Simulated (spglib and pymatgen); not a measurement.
Simulated powder pattern, Cu Kα, λ = 1.54184 Å (kinematic, ideal powder, no thermal factors, no anomalous dispersion; the 14 strongest lines at most, above 1 %, up to 2θ = 90°):

```json
[
 {"2θ (°)": "28.07", "I/Imax (%)": "15"},
 {"2θ (°)": "37.42", "I/Imax (%)": "12"},
 {"2θ (°)": "37.94", "I/Imax (%)": "100"},
 {"2θ (°)": "38.54", "I/Imax (%)": "32"},
 {"2θ (°)": "38.78", "I/Imax (%)": "46"},
 {"2θ (°)": "40.44", "I/Imax (%)": "76"},
 {"2θ (°)": "44.49", "I/Imax (%)": "14"},
 {"2θ (°)": "45.10", "I/Imax (%)": "22"},
 {"2θ (°)": "46.92", "I/Imax (%)": "19"},
 {"2θ (°)": "50.02", "I/Imax (%)": "17"},
 {"2θ (°)": "52.12", "I/Imax (%)": "28"},
 {"2θ (°)": "66.82", "I/Imax (%)": "18"},
 {"2θ (°)": "71.35", "I/Imax (%)": "10"},
 {"2θ (°)": "72.99", "I/Imax (%)": "15"}
]
```

Problem. Which structure gives this pattern?
A. NbPO5, P4/nmm, origin choice 1 (No. 129), a = b = 6.5132 Å, c = 4.2134 Å, α = β = γ = 90.00°
B. NbNiP, Pnma (No. 62), a = 6.1308 Å, b = 3.5888 Å, c = 7.0734 Å, α = β = γ = 90.00°
C. MnNbP, Pnma (No. 62), a = 6.2595 Å, b = 3.5096 Å, c = 7.5018 Å, α = β = γ = 90.00°
D. NbPRh, Pnma (No. 62), a = 6.3733 Å, b = 3.7577 Å, c = 7.1615 Å, α = β = γ = 90.00°

Solution. C, MnNbP, Pnma (No. 62), a = 6.2595 Å, b = 3.5096 Å, c = 7.5018 Å, α = β = γ = 90.00°

Other candidates: NbNiP, DFT-relaxed, Materials Project mp-20932; NbPO5, DFT-relaxed, Materials Project mp-4888; NbPRh, DFT-relaxed, Materials Project mp-1101948.

Coordinates from mp-20335 of the Materials Project (computed, not measured). Analysis: spglib and pymatgen, 0.01 Å.
